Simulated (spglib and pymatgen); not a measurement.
Tm$_{6}$Zn$_{23}$: cubic, a = 12.4469 Å, b = 12.4469 Å, c = 12.4469 Å, α = 90.00°, β = 90.00°, γ = 90.00°.

Task: Compute d for (312) and (1 1 -2) and their interplanar angle.

Result: d(312) = 3.327 Å, d(1 1 -2) = 5.081 Å, angle between normals 90.0°; both lie in the zone [-2 4 1].

Task: Compute d for (3 0 -1) and (3 1 -2) and their interplanar angle.

Result: d(3 0 -1) = 3.936 Å, d(3 1 -2) = 3.327 Å, angle between normals 21.6°; both lie in the zone [133].

Task: Give the spacings of the planes (3 3 -2) and (113) and the angle between them.

Result: d(3 3 -2) = 2.654 Å, d(113) = 3.753 Å, angle between normals 90.0°; both lie in the zone [1 -1 0].

Coordinates from mp-1194452 of the Materials Project (computed, not measured). Worked out with spglib and pymatgen to 0.01 Å.
